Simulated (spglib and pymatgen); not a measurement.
Data:

```xyz
8
Lattice="4.3769 0.0000 0.0000 0.0000 4.3769 0.0000 0.0000 0.0000 9.2574" Properties=species:S:1:pos:R:3 pbc="T T T"
Dy     0.0000     2.1885     6.8512
Dy     2.1885     0.0000     2.4062
Ni     2.1885     2.1885     4.6287
Ni     0.0000     0.0000     4.6287
Sb     2.1885     2.1885     0.0000
Sb     0.0000     0.0000     0.0000
Sb     0.0000     2.1885     3.3065
Sb     2.1885     0.0000     5.9509
```

Problem. Determine the space group and list the independent atoms.

Solution. Tetragonal, point group 4/mmm, Pearson symbol tP8; the primitive cell holds 8 atoms. Sites, in one of the equivalent choices of origin:

Space group P4/nmm, origin choice 1 (No. 129); a = b = 4.3769 Å, c = 9.2574 Å, α = β = γ = 90.00°

```json
[
 {"atom": "Dy", "site": "2c", "symmetry": "4mm", "x": "0.5000", "y": "0.0000", "z": "0.2599"},
 {"atom": "Ni", "site": "2b", "symmetry": "-4m2", "x": "0.5000", "y": "0.5000", "z": "0.5000"},
 {"atom": "Sb", "site": "2a", "symmetry": "-4m2", "x": "0.0000", "y": "0.0000", "z": "0.0000"},
 {"atom": "Sb", "site": "2c", "symmetry": "4mm", "x": "0.0000", "y": "0.5000", "z": "0.3572"}
]
```

Structure: Materials Project mp-1079636, relaxed with DFT. (spglib and pymatgen; tolerance 0.01 Å.)
